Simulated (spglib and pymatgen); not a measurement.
An unreduced description of a crystal follows.

```xyz
6
Lattice="3.7523 7.5047 3.7523 0.0000 -3.7523 3.7523 7.5047 7.5047 7.5047" Properties=species:S:1:pos:R:3 pbc="T T T"
Na     9.0280     8.2999    12.1620
Na     3.3995     2.6714     6.5335
Pt     2.4614     3.6095     3.7193
Pt     0.5853    -0.1429     1.8431
Pt     6.2138     5.4857     9.3478
Pt     0.5853    -2.0190     3.7193
```

### Question
Determine the space group and list the independent atoms.

### Answer
Cubic, point group m-3m, Pearson symbol cF24, cubic Laves (MgCu2 type) structure; the primitive cell holds 6 atoms. Sites, in one of the equivalent choices of origin:

Space group Fd-3m, origin choice 1 (No. 227); a = b = c = 7.5047 Å, α = β = γ = 90.00°

| atom | site | symmetry | x | y | z |
|---|---|---|---|---|---|
| Na | 8b | -43m | 0.5000 | 0.5000 | 0.5000 |
| Pt | 16c | .-3m | 0.1250 | 0.1250 | 0.1250 |

Coordinates from mp-2271 of the Materials Project (computed, not measured). (spglib and pymatgen; tolerance 0.01 Å.)
